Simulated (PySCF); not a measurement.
Gas-phase reaction: Ga2H6 + 2 CH3Cl + 2 CH4 ⇌ 2 Ga(CH3)2Cl + 4 H2

Energies from PySCF, thermal terms from the rigid-rotor harmonic-oscillator model, ideal gas at 1 bar. † marks an energy on the PBE0/def2-TZVP geometry and frequencies; other levels use their own. MP2 and CCSD(T) freeze the core. 6-31G* has spherical d functions here. All species are closed-shell singlets. B3LYP is the form with VWN-RPA correlation. Ga: all electrons, no relativistic terms. Methyl groups turn as free rotors in Ga(CH3)2Cl. Ga2H6, Ga(CH3)2Cl: computed as isolated molecules; such fragments, hydroxides, amides, oligomers or adducts are transient or little studied in the gas. MP2 isn't extrapolated to the basis-set limit; its ΔH°(298 K) is -242.1 kJ in def2-SVP and -261.6 kJ in def2-TZVPP. CCSD(T) isn't extrapolated to the basis-set limit. The harmonic model lacks anharmonicity and excited electronic states, which grow with temperature; levels with a mode under 35 cm⁻¹ are left out.

ΔH° and ΔS° at 298 K: B3LYP/6-31G* -198 kJ, 92 J/K; B3LYP/def2-TZVP† -206 kJ, 94 J/K; CCSD(T)/def2-SVP† -204 kJ, 94 J/K; HF/def2-TZVP† -187 kJ, 94 J/K; MP2/def2-SVP† -242 kJ, 94 J/K.

Problem. With the heat capacities included, give log10 K (1 bar) at 1000, 1200, 1800, 2000, 2500 K from B3LYP/6-31G*, B3LYP/def2-TZVP†, CCSD(T)/def2-SVP†, HF/def2-TZVP†, MP2/def2-SVP†.

Solution. 
```tsv
T (K)	B3LYP/6-31G*	B3LYP/def2-TZVP†	CCSD(T)/def2-SVP†	HF/def2-TZVP†	MP2/def2-SVP†
1000	16.6	17.2	17.1	16.2	19.1
1200	15.1	15.6	15.5	14.8	17.2
1800	12.5	13.0	12.9	12.4	14.0
2000	12.0	12.4	12.4	12.0	13.4
2500	11.0	11.4	11.4	11.0	12.2
```
